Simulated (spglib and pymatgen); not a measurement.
```
La2PdO4
1.0
   -2.04846     2.04846     6.31634
    2.04846    -2.04846     6.31634
    2.04846     2.04846    -6.31634
La Pd O
2 1 4
Cartesian
  0.00000   0.00000   8.23057
  0.00000   0.00000   4.40211
  0.00000   0.00000   0.00000
  0.00000   2.04846   3.15817
  2.04846   0.00000   3.15817
  0.00000   2.04846   0.00000
  2.04846   0.00000   0.00000
```

Q: Give the reciprocal lattice vectors (with 2π) and the volume of the Brillouin zone.

A: rows in 1/Å:
```
0.0000  1.5336  0.4974
1.5336  0.0000  0.4974
1.5336  1.5336  0.0000
```

Zone volume 2.340 Å⁻³.

Q: How many irreducible k-points remain of a Γ-centred 8×8×8 mesh, with time reversal?

A: 59 of 512.

Structure: Materials Project mp-8672, relaxed with DFT. (spglib and pymatgen; tolerance 0.01 Å.)
